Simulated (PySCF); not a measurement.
Gas-phase reaction: B(OH)₃ + B₂O + 2 O ⇌ (HBO₂)₃

Computed with PySCF and rigid-rotor harmonic-oscillator thermochemistry at 1 bar. S°(298 K) at PBE0/def2-TZVP differs from the NASA 1993 table for B₂O (+19 J/mol/K), (HBO₂)₃ (+10 J/mol/K); whether the harmonic model or the table's entry is off was not settled. † marks an energy on the PBE0/def2-TZVP geometry and frequencies; other levels use their own. 6-31G* has spherical d functions here. Open shells (unrestricted): O (multiplicity 3, electronic degeneracy 9); the rest are closed-shell singlets. Spin-orbit splitting is ignored; it lowers the true energy and changes the entropy of O. B3LYP is the form with VWN-RPA correlation. The harmonic model lacks anharmonicity and excited electronic states, which grow with temperature; levels with a mode under 35 cm⁻¹ are left out. Strong static correlation: B₂O. Internal rotation in B(OH)₃, (HBO₂)₃ is treated as a harmonic vibration of one conformer, which makes the entropy rough. Soft modes under 120 cm⁻¹ make the harmonic entropy rough for B₂O.

| level | ΔE electronic, kJ | ΔH°(298 K), kJ | ΔS°(298 K), J/K | ΔG°(2500 K), kJ |
|---|---|---|---|---|
| B3LYP/6-31G* | -1958 | -1924 | -470 | -741 |
| B3LYP/def2-TZVP† | -1923 | -1889 | -483 | -673 |
| BLYP/def2-TZVP† | -1918 | -1883 | -483 | -668 |
| HF/6-31G* | -1500 | -1463 | -473 | -268 |
| M06-2X/def2-TZVP† | -1991 | -1957 | -483 | -741 |
| PBE/def2-SVP | -2083 | -2049 | -464 | -885 |
| PBE/def2-TZVP† | -2012 | -1978 | -483 | -762 |
| PBE0/def2-SVP† | -2030 | -1996 | -483 | -780 |
| PBE0/def2-TZVP | -1970 | -1935 | -483 | -720 |
| r2SCAN/def2-TZVP† | -2002 | -1968 | -483 | -752 |
| LDA/def2-TZVP† | -2318 | -2283 | -483 | -1068 |
ΔH° is lowest at LDA/def2-TZVP† and highest at HF/6-31G*. No reference value is set beside these.
